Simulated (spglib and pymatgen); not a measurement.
# Rb₂NaRhF₆ structure problem

Space group Fm-3m (No. 225); a = 8.6652 Å, b = 8.6652 Å, c = 8.6652 Å, α = 90.00°, β = 90.00°, γ = 90.00°

```json
[
 {"atom": "Rb", "site": "8c", "symmetry": "-43m", "x": "0.2500", "y": "0.2500", "z": "0.2500"},
 {"atom": "Na", "site": "4b", "symmetry": "m-3m", "x": "0.5000", "y": "0.5000", "z": "0.5000"},
 {"atom": "Rh", "site": "4a", "symmetry": "m-3m", "x": "0.0000", "y": "0.0000", "z": "0.0000"},
 {"atom": "F", "site": "24e", "symmetry": "4m.m", "x": "0.0000", "y": "0.0000", "z": "0.2334"}
]
```

Question: List the spots of the zero-order Laue zone for the beam along [100].

Answer: one of each Friedel pair, out to 0.73 1/Å (kinematic intensities, thin crystal, no double diffraction; above 0.5 % of the strongest):

```csv
hkl,g (1/Å),d (Å),I (%)
022,0.326,3.064,53
0 2 -2,0.326,3.064,53
040,0.462,2.166,100
004,0.462,2.166,100
044,0.653,1.532,52
0 4 -4,0.653,1.532,52
062,0.730,1.370,12
0 6 -2,0.730,1.370,12
026,0.730,1.370,12
0 2 -6,0.730,1.370,12
```

Coordinates from mp-14038 of the Materials Project (computed, not measured). By spglib and pymatgen, symprec 0.01 Å.
